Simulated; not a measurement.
# What HfGeO3 (built on the sites of a database entry of TiPbO3) distorts into, part 2 of 2

Which phase does HfGeO3 (built on the sites of a database entry of TiPbO3) fall into along its unstable mode, and how much energy does it gain?

DFT PBEsol, scalar-relativistic, plane waves, PAW.

So far, highest frequency on the path or at a solved wavevector (cm⁻¹): step 2 (the dispersion) 900. Also lowest frequency on the path (cm⁻¹): step 2 -269.

The structure was built from a prototype and need not be the compound's stable phase.

### 6. Relaxing from the distorted cell

Starting from the lowest point found, all atoms and the cell are let go, so that strain and other modes of the same symmetry can join in.

The input, input.yaml:

```yaml
crystal:
  lattice:
    - [4.0652779879, 4.0652779879, 0.0]
    - [4.0652779879, 0.0, 4.0652779879]
    - [4.0652779879, 0.0, -4.0652779879]
  atoms:
    - { symbol: Hf, position: [0.5, 0.25, 0.75] }
    - { symbol: Hf, position: [0.5, 0.75, 0.25] }
    - { symbol: Ge, position: [0.0, 0.5, 0.5] }
    - { symbol: Ge, position: [0.0, 0.0, 0.0] }
    - { symbol: O, position: [0.3956371323, 0.1043628677, 0.5] }
    - { symbol: O, position: [0.6043628677, 0.3956371323, 0.0] }
    - { symbol: O, position: [0.0, -0.1043628677, 0.5] }
    - { symbol: O, position: [0.0, 0.6043628677, 0.0] }
    - { symbol: O, position: [0.6043628677, 0.5, 0.5] }
    - { symbol: O, position: [0.3956371323, 0.0, 0.0] }
kpoints:
  mp_grid: { grid: [6, 6, 6] }
hamiltonian:
  xc: pbesol
scf:
  occupations: { method: fixed }
output:
  forces: true
  stress: true
  eigenvalues: true
  write_density: true
  write_potential: true
  elf: true
  volumetric_format: npy
relax:
  adjacent_minimum: "off"
  f_tol: 0.002
  max_steps: 120
  cell: { stress_tol: 0.03 }
```

On the command line:

```console
> dft run input.yaml --threads 4 --pin off --max-ram 7168MiB --backend cpu --events-out ev --progress --plain --runs-dir out
```

Numbers of over 12 decimals in the logs are rounded to 6 here.

What it wrote:

```text
[...]
Crystal: 10 atoms, lattice volume = 134.370 Å³
Basis set: ecut = 420 eV, 2685 PW (Γ), exchange–correlation on 80×80×80 points (8 copies of the dense FFT grid, shifted against one another)
Bands: 70, of which v1, the nominal top of the filled ones, is band 58 counted from 1 (57 counted from 0)
Symmetry: 12 space group operations
[...]
k-points: 32 of 216
[...]
SCF iter   1: F=—  HF=-43076.121208 eV  |F-HF|=—  |Δ(HF+E_count)|=         —  Δρ=1.64e-2  dr2=3.16e-1  ethr=1.77e-3  ⟨swp⟩=4.0  Hψ=6315  notcnv=0  defer=220
[...]
SCF iter   8: F=-43076.044761 eV  HF=-43076.044761 eV  |F-HF|=1.58e-8  |Δ(HF+E_count)|=   2.36e-7  Δρ=6.12e-6  dr2=4.33e-8  ethr=8.62e-11  ⟨swp⟩=12.7  Hψ=15705  notcnv=0
SCF 1 converged in 8 iterations: F = -43076.044761 eV  dr2 = 4.33e-8
[...]
relax step   1: F+E_penalty+E_count = -43076.04476099 eV  Δ(F+E_penalty+E_count) = +0.000e0 eV  max|allowed force component| = 4.085e-2 eV/Å  Δτ_max = 0.0000 Å  P = -10.159 GPa  Ω = 134.370 Å³  (8 SCF iters, dr2 threshold 1.00e-7 eV, accepted)
Crystal: 10 atoms, lattice volume = 123.990 Å³
Basis set: ecut = 420 eV, 2421 PW (Γ), exchange–correlation on 80×80×80 points (8 copies of the dense FFT grid, shifted against one another)
[...]
iter 1 solved again at ethr=1.38e-4 eV; its pass at ethr=3.10e-3 eV (dr2=1.60e-1 eV) is discarded
[...]
SCF iter   8: F=-43076.313679 eV  HF=-43076.313679 eV  |F-HF|=3.05e-7  |Δ(HF+E_count)|=   8.27e-7  Δρ=1.19e-5  dr2=9.08e-8  ethr=7.05e-10  ⟨swp⟩=9.0  Hψ=17617  notcnv=0
SCF 2 converged in 8 iterations: F = -43076.313679 eV  dr2 = 9.08e-8
[...]
relax step   2: F+E_penalty+E_count = -43076.31367877 eV  Δ(F+E_penalty+E_count) = -2.689e-1 eV  max|allowed force component| = 1.209e-1 eV/Å  Δτ_max = 0.0015 Å  P = +3.982 GPa  Ω = 123.990 Å³  energy of the carried Pulay correction = +4.222e-2 eV  (8 SCF iters, dr2 threshold 1.00e-6 eV, accepted)
Crystal: 10 atoms, lattice volume = 126.821 Å³
Basis set: ecut = 420 eV, 2445 PW (Γ), exchange–correlation on 80×80×80 points (8 copies of the dense FFT grid, shifted against one another)
[...]
SCF iter   7: F=-43076.338252 eV  HF=-43076.338252 eV  |F-HF|=2.47e-8  |Δ(HF+E_count)|=   6.86e-7  Δρ=8.51e-6  dr2=9.11e-8  ethr=3.82e-10  ⟨swp⟩=8.2  Hψ=16556  notcnv=0
SCF 3 converged in 7 iterations: F = -43076.338252 eV  dr2 = 9.11e-8
[...]
relax step   3: F+E_penalty+E_count = -43076.33825170 eV  Δ(F+E_penalty+E_count) = -2.457e-2 eV  max|allowed force component| = 3.550e-2 eV/Å  Δτ_max = 0.0064 Å  P = -0.350 GPa  Ω = 126.821 Å³  energy of the carried Pulay correction = +3.037e-2 eV  (7 SCF iters, dr2 threshold 1.00e-6 eV, accepted)
[...]
relax step   4: F+E_penalty+E_count = -43076.34058601 eV  Δ(F+E_penalty+E_count) = -2.334e-3 eV  max|allowed force component| = 1.703e-2 eV/Å  Δτ_max = 0.0048 Å  P = -0.118 GPa  Ω = 126.559 Å³  energy of the carried Pulay correction = +3.146e-2 eV  (5 SCF iters, dr2 threshold 3.63e-7 eV, accepted)
[...]
relax step   5: F+E_penalty+E_count = -43076.34135850 eV  Δ(F+E_penalty+E_count) = -7.725e-4 eV  max|allowed force component| = 2.535e-4 eV/Å  Δτ_max = 0.0034 Å  P = -0.004 GPa  Ω = 126.458 Å³  energy of the carried Pulay correction = +3.188e-2 eV  (5 SCF iters, dr2 threshold 9.95e-8 eV, accepted)
[...]
relax step   6: F+E_penalty+E_count = -43076.31815672 eV  Δ(F+E_penalty+E_count) = +2.320e-2 eV  max|allowed force component| = 3.274e-4 eV/Å  Δτ_max = 0.0000 Å  P = -0.346 GPa  Ω = 126.458 Å³  stress off target by 3.62e-1 GPa  SCF on the basis re-selected at this cell (its energy is not comparable with the rows above)  (8 SCF iters)
[...]
relax step   7: F+E_penalty+E_count = -43076.31941153 eV  Δ(F+E_penalty+E_count) = -1.255e-3 eV  max|allowed force component| = 3.838e-4 eV/Å  Δτ_max = 0.0006 Å  P = +0.006 GPa  Ω = 126.213 Å³  energy of the carried Pulay correction = +9.958e-4 eV  (4 SCF iters, dr2 threshold 3.28e-7 eV, accepted)
[...]
SCF iter   7: F=-43076.318519 eV  HF=-43076.318519 eV  |F-HF|=7.28e-12  |Δ(HF+E_count)|=  2.18e-11  Δρ=4.17e-8  dr2=1.43e-12  ethr=1.00e-12  ⟨swp⟩=11.2  Hψ=12025  notcnv=0
SCF 8 converged in 7 iterations: F = -43076.318519 eV  dr2 = 1.43e-12
relax step   8: F+E_penalty+E_count = -43076.31851911 eV  Δ(F+E_penalty+E_count) = +8.924e-4 eV  max|allowed force component| = 3.452e-4 eV/Å  Δτ_max = 0.0000 Å  P = -0.001 GPa  Ω = 126.213 Å³  stress off target by 1.91e-2 GPa  SCF on the basis re-selected at this cell (its energy is not comparable with the rows above)  (7 SCF iters)
[...]
SCF converged after 7 iterations
Free energy (F): -43076.318519 eV
[...]
Internal energy: -43076.318519 eV  (E = F + TS)
E sigma→0 (E₀):  -43076.318519 eV
Fermi energy:    11.842875 eV
[...]
--- Forces (eV/Å), atoms counted from 1 ---
  atom   1  Hf     0.00000000    -0.00000000     0.00000000
  atom   2  Hf     0.00000000    -0.00000000    -0.00000000
  atom   3  Ge    -0.00000000    -0.00000000     0.00000000
  atom   4  Ge     0.00000000     0.00000000     0.00000000
  atom   5  O      0.00000000    -0.00034525     0.00034525
  atom   6  O     -0.00000000     0.00034525    -0.00034525
  atom   7  O     -0.00034525    -0.00000000    -0.00034525
  atom   8  O      0.00034525     0.00000000     0.00034525
  atom   9  O      0.00034525     0.00034525    -0.00000000
  atom  10  O     -0.00034525    -0.00034525     0.00000000
  max |Σ_I F_I| component: 1.39e-17 eV/Å
--- Stress (GPa, compression-positive) ---
       -0.001078       0.009025       0.009025
        0.009025      -0.001078      -0.009025
        0.009025      -0.009025      -0.001078
  P = ⅓ Tr σ = -0.0011 GPa (-0.011 kbar)
--- Band table (eV; the first three rows and the last of 32) ---
  k-point 0: bands = [... 54 lower, 10.0495, 10.4805, 10.6664, 11.5315, 15.2787, 15.2787, 15.3437, 15.3843, ... 8 higher]
  k-point 1: bands = [... 54 lower, 10.1463, 10.1463, 10.9266, 11.5835, 14.7753, 15.5379, 15.5379, 15.7117, ... 8 higher]
  k-point 2: bands = [... 54 lower, 10.0478, 10.0478, 11.2079, 11.6857, 14.0968, 14.4617, 16.1014, 16.1014, ... 8 higher]
  k-point 31: bands = [... 54 lower, 9.8829, 9.8829, 11.0584, 11.0584, 14.6430, 14.6430, 15.3559, 15.3559, ... 8 higher]
--- Relaxed structure (6 steps of the walk, 6 accepted, 2 SCFs on fresh bases) ---
  F+E_penalty+E_count = -43076.31851911 eV   max|allowed force component| = 3.452e-4 eV/Å   (the final SCF, on the basis selected at the relaxed cell)
  cell:  # Å, volume = 126.2127 Å³
    - [3.976502, 3.976502, 1.0408340855860843e-17]
    - [3.976502, 6.071532165918825e-18, 3.976502]
    - [3.986098, -0.00959587, -3.986098]
  atoms:
    - { symbol: Hf, position: [0.5, 0.25, 0.75] }
    - { symbol: Hf, position: [0.5, 0.75, 0.25] }
    - { symbol: Ge, position: [0, 0.500000, 0.500000] }
    - { symbol: Ge, position: [0, 0, 0] }
    - { symbol: O, position: [0.393245, 0.106755, 0.500000] }
    - { symbol: O, position: [0.606755, 0.393245, -1.1102230246251565e-16] }
    - { symbol: O, position: [0.0, -0.106755, 0.500000] }
    - { symbol: O, position: [0.0, 0.606755, 5.551115123125783e-17] }
    - { symbol: O, position: [0.606755, 0.500000, 0.500000] }
    - { symbol: O, position: [0.393245, 6.07406897797347e-19, -6.044894587599432e-19] }
```

The job ended after 52 s (4 threads of Arm Neoverse V1, shared host; peak memory 0.7 GiB; 3.4 min of CPU time).

Relaxation path:

```
step  energy less that of the first step (eV)  largest force component (eV/Å)  pressure (GPa)  volume (Å³)
   1                                   0.0000                          0.0408          -10.16       134.37
   2                                  -0.2689                          0.1209            3.98       123.99
   3                                  -0.2935                          0.0355           -0.35       126.82
   4                                  -0.2958                          0.0170           -0.12       126.56
   5                                  -0.2966                          0.0003            0.00       126.46
  6*                                  -0.2734                          0.0003           -0.35       126.46
   7                                  -0.2747                          0.0004            0.01       126.21
  8*                                  -0.2738                          0.0003            0.00       126.21
```

Relaxation steps marked * repeat the geometry before them on a plane-wave basis chosen anew for their cell, so energy and pressure can jump there.

Forces are held to the 12 operations that the run works with; a distortion that breaks them can't arise in this run.

| conventional cell, symmetrised | before | after | change |
| --- | --- | --- | --- |
| a (Å) | 5.749 | 5.624 | -2.2 % |
| b (Å) | 5.749 | 5.624 | -2.2 % |
| c (Å) | 14.083 | 13.825 | -1.8 % |
| volume (Å³/atom) | 13.44 | 12.62 | -6.1 % |

The atoms that moved most (Å, as changes of fractional coordinates times the final cell):

| atom | dx | dy | dz | length |
| --- | --- | --- | --- | --- |
| O8 | 0.010 | 0.000 | 0.010 | 0.013 |
| O6 | 0.000 | 0.010 | -0.010 | 0.013 |
| O9 | 0.010 | 0.010 | 0.000 | 0.013 |
| O5 | 0.000 | -0.010 | 0.010 | 0.013 |
| O7 | -0.010 | 0.000 | -0.010 | 0.013 |
| O10 | -0.010 | -0.010 | 0.000 | 0.013 |

Final coordinates:

```xyz
10
Lattice="3.9765 3.9765 0.0000 3.9765 0.0000 3.9765 3.9861 -0.0096 -3.9861" Properties=species:S:1:pos:R:3 pbc="T T T"
Hf    5.9720    1.9811   -1.9954
Hf    5.9672    1.9859    1.9859
Ge    3.9813   -0.0048   -0.0048
Ge    0.0000    0.0000    0.0000
O     3.9813    1.5589   -1.5685
O     3.9765    2.4128    1.5637
O     1.5685   -0.0048   -2.4176
O     2.4128    0.0000    2.4128
O     6.3941    2.4080   -0.0048
O     1.5637    1.5637    0.0000
```

This step gave:

| Quantity | Value |
| --- | --- |
| pressure | -0.001078 GPa |
| gap on the k-mesh | 1.942 eV |
| volume per atom | 12.62 Å³ |

Valence density in the ac plane of the conventional cell at fractional y = 0.333, with atoms of Hf and Ge and O within 0.2 Å of it. It is the smooth field of the valence electrons, not physical close to the nuclei.

Ten steps, logarithmic in the rise over the least value, from '_' (0 e/Å³) to '@' (23 e/Å³), each cell a mean:
```
::..______________________..::--
++--..__________________..::++**
++--..__________..==++++==--==++
..____________..==%%@@@@##--::::
________..::--::==##@@@@**--____
______..==****==::::----::..____
______..--++++==..______________
________........________________
----::..________..::----::..__..
****++::________::**@@@@++::::==
****==::________::++%%%%==::::--
::::..____________..::::..____..
______..::::::..________________
______::==****==::______________
______..--++++==::==++++--..____
________....::::==%%@@@@##--..__
::..____________--##@@@@**--::--
++--..__________..::----::::++**
++--..____________________::==++
....________________________....
____..::----..__..::----::______
__..--++##**==::::**@@@@++::____
____::++**++--..::++%%%%==..____
____....::....____..::::..______
```
Columns run along a (5.6 Å), rows up along c (13.8 Å), edges of the conventional cell, whose origin can differ from the input's. Atoms in or near the plane, at fractional coordinates: Hf at (0.67, 0.83), Hf at (0.67, 0.33), Ge at (0.67, 0.58), Ge at (0.67, 0.08), O at (0.06, 0.58), O at (0.27, 0.08).

Electrostatic potential energy in the ac plane of the conventional cell at fractional y = 0.333, with atoms of Hf and Ge and O within 0.2 Å of it. With pseudopotentials it is smooth inside the atoms' cores, unlike the true potential.

Values in eV, 24 rows by 16 columns, each cell a mean:
```
 11  14  14  14  15  15  16  16  15  14  13  13  14  15  13   9
-21   4  14  14  15  15  16  15  14  11   9  10  12  11 -10 -25
-12   8  15  15  15  15  15  12   4  -8 -16 -15  -5   5  -5 -18
 15  16  16  16  16  16  13   7 -11 -27 -25 -26 -25  -6   9  13
 16  16  16  16  15  10   8   7  -7 -24 -27 -27 -22  -3   9  14
 15  15  15  14  -2 -23 -24  -6   7   0  -6  -5   2   9  13  15
 15  14  14  14   4 -15 -16   2  14  13  12  12  13  15  16  16
 15  14  14  14  15  15  15  15  15  13  12  12  13  15  16  16
  7   5  11  14  15  16  15  13   8  -2  -9  -8   0  10  14  14
-26 -28 -15  11  16  15  14  10  -5 -21 -28 -27 -18   0  11  -4
-19 -22  -8  12  15  15  14  11  -2 -18 -25 -24 -15   2  12   2
 13  12  14  14  15  16  16  14  11   4  -1   0   6  12  15  15
 15  14  14  14  13  10  10  14  15  14  13  13  14  15  16  16
 15  15  14  13  -2 -23 -24  -4  13  11   9  10  12  14  15  16
 16  15  15  15   3 -15 -16  -1   4  -8 -16 -15  -5   6  12  15
 16  16  16  16  16  14  12   7 -10 -27 -25 -26 -25  -6   9  14
 11  15  16  16  16  16  14   8  -7 -24 -27 -27 -22  -3   8   8
-21   3  15  15  15  15  15  13   8   0  -6  -5   2   7 -11 -25
-12   7  14  14  15  15  16  16  15  13  12  12  13  13  -2 -17
 15  15  14  14  15  16  16  16  15  13  12  12  13  15  15  15
 16  15  14  10   5   9  15  14   8  -2  -9  -8   0   9  14  15
 16  15   7 -20 -28 -24   1  10  -4 -21 -28 -27 -19  -1  11  15
 16  15  10 -12 -22 -16   6  11  -1 -18 -25 -24 -15   2  12  15
 16  15  14  13  12  14  15  15  11   4  -1   0   6  12  15  16
```
Columns run along a (5.6 Å; values clipped at the 3rd and 97th percentile), rows up along c (13.8 Å), edges of the conventional cell, whose origin can differ from the input's. Atoms in or near the plane, at fractional coordinates: Hf at (0.67, 0.83), Hf at (0.67, 0.33), Ge at (0.67, 0.58), Ge at (0.67, 0.08), O at (0.06, 0.58), O at (0.27, 0.08).

ELF in the ac plane of the conventional cell at fractional y = 0.333, with atoms of Hf and Ge and O within 0.2 Å of it. It is the smooth field of the valence electrons, not physical close to the nuclei.

Ten even steps from '0' (0.05) to '9' (0.83), each cell a mean:
```
7410000000111368
9841000000002798
9840000013653489
5300010049998335
0002577438997200
0015988942331000
0015899961000000
1101355411221000
8863000134444225
7798300242003359
8897200243113348
6642011124443113
0002578631110000
0016988961000000
0015899833553000
1001355249998301
7510000038997347
9841000001332598
9841000000002799
5211110001221246
0147874124444210
0488688432003420
0389898333113420
0025663124443211
```
Columns run along a (5.6 Å), rows up along c (13.8 Å), edges of the conventional cell, whose origin can differ from the input's. Atoms in or near the plane, at fractional coordinates: Hf at (0.67, 0.83), Hf at (0.67, 0.33), Ge at (0.67, 0.58), Ge at (0.67, 0.08), O at (0.06, 0.58), O at (0.27, 0.08).

The distorted start has space group R-3c; the relaxation ends in R-3c.

### 7. Outcome

- unstable mode of the parent: q = (-0.5, -0.5, -0.5), 266i cm⁻¹
- depth at the lowest point sampled: 187 meV/atom
- largest atomic shift at that point: 0.6 Å
- space group reached (within 0.01 Å): R-3c
- energy gained over the parent (first relaxation, on the mesh of the frozen mode): 215 meV/atom
- volume per atom, phase reached: 12.6 Å³
- gap on the k-mesh, phase reached: 1.94 eV

Along this mode the structure falls into R-3c, 215 meV/atom below the parent. At the parent's cell the well is 187.3 meV/atom deep on the steps tried, with its lowest point at a shift of 0.6 Å. That is the last step tried, so the steps alone don't bracket the bottom of the well. Relaxing atoms and cell changes the gain by +27.38 meV/atom against the lowest step (energies at zero smearing). The modes of the phase reached were not computed on this path. Of the 4 patterns followed to their end from this parent, this one ends 26.5 meV/atom above the lowest, Imma. Each path keeps the symmetry of its pattern, so a lower phase may lie along a pattern not tried. The q mesh stands for a supercell only 8.1 Å across, so branches between the solved wavevectors are rough. Spin-orbit coupling is left out, which can matter for the heavy elements here. The starting cell was built on a prototype and not taken from a measurement, so the phase need not exist.

[Logs are printed without paths, hosts, clocks, repeated set-up lines and the standing remarks that a program may print on its own settings, such as how far it seeks lower states.]

[Hosts, paths, dates, database ids (printed as entryN), source tags and the programs' standing remarks are cut or masked in the printed files.]
